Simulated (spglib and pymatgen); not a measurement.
Film: LaGe2Ir3, P6/mmm (No. 191), a = b = 5.6942 Å, c = 3.8558 Å, α = β = 90.00°, γ = 120.00°.

Substrate: InP, F-43m (No. 216), a = b = c = 5.9039 Å, α = β = γ = 90.00°; face (001).

Q: Find a small coincidence cell for low-index faces of LaGe2Ir3 on InP (001), and its misfit.

A: Several could match; the one computed here: lattice matching after Zur and McGill, cells up to 250 Å², about 3 % in length and 1 % in angle, strain as put on the film; geometry alone, chemistry at the interface ignored.

```tsv
film face	film meshes	substrate meshes	area (Å²)	side 1 (Å)	side 2 (Å)	angle (°)	strain 1 (%)	strain 2 (%)
(001)	none	–	–	–	–	–	–	–
(100)	5	6	104.6	9.33	11.81	71.6	-2.6	-1.8
(110)	none	–	–	–	–	–	–	–
(101)	6	12	209.1	12.52	16.70	90.0	+0.0	-2.2
```

InP: Structure: Materials Project mp-20351, relaxed with DFT.

Structure: Materials Project mp-1018746, relaxed with DFT. By spglib and pymatgen, symprec 0.01 Å.
